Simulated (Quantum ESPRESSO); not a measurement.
Field gradients of Cs2LiBiBr6 from the PAW reconstruction of the field gradient on a scalar-relativistic PBE ground state (a modified build of Quantum ESPRESSO, JTH datasets), 20 Ha, k-mesh 4×4×4 through Γ:

```yaml
crystal:
  lattice:
    - [0.00000, 5.61611, 5.78629]
    - [5.61611, 0.00000, 5.78629]
    - [5.61611, 5.61611, 0.00000]
  atoms:
    - { symbol: Cs, position: [0.75000, 0.75000, 0.75000] }
    - { symbol: Cs, position: [0.25000, 0.25000, 0.25000] }
    - { symbol: Li, position: [0.50000, 0.50000, 0.50000] }
    - { symbol: Bi, position: [0.00000, 0.00000, 0.00000] }
    - { symbol: Br, position: [0.74410, 0.25590, 0.25590] }
    - { symbol: Br, position: [0.25590, 0.74410, 0.74410] }
    - { symbol: Br, position: [0.25590, 0.74410, 0.25590] }
    - { symbol: Br, position: [0.74410, 0.25590, 0.74410] }
    - { symbol: Br, position: [0.24945, 0.24945, 0.75055] }
    - { symbol: Br, position: [0.75055, 0.75055, 0.24945] }
```
The cell was made here from a computed Materials Project entry: strained by +2 % along the cube axis and by -1 % across it, atoms relaxed (PBE without dispersion, pw.x of Quantum ESPRESSO, symmetry kept). The parent is Cs2LiBiBr6 in Fm-3m; whether this form has been observed was not checked. Stability against distortions was not tested.

Vzz is the sum of three terms, each taken along its main axis: the smooth valence density, the ions (nucleus and frozen core) with the augmentation charges of all other spheres, and the all-electron minus smooth density in the atom's own sphere. The split hangs on the datasets.  Cores are frozen. Against all-electron runs on small test molecules, this scheme's |Vzz| missed by −5 % on Br. Bi had no test against all-electron runs. Spin–orbit coupling is left out, a limit on Bi.

| site | smooth valence density | ions and other spheres | own sphere | Vzz (a.u.) |
|---|---|---|---|---|
| Bi (atom 4) | 0.002 | -0.003 | … | … |
| Br1 (atoms 5, 6, 7, 8) | -0.030 | 0.095 | … | … |
| Br2 (atoms 9, 10) | -0.024 | 0.088 | … | … |

What belongs in the gaps?


- Bi (atom 4), own sphere: -0.111
- Bi (atom 4), Vzz (a.u.): -0.111
- Br1 (atoms 5, 6, 7, 8), own sphere: 2.456
- Br1 (atoms 5, 6, 7, 8), Vzz (a.u.): 2.521
- Br2 (atoms 9, 10), own sphere: 2.397
- Br2 (atoms 9, 10), Vzz (a.u.): 2.461
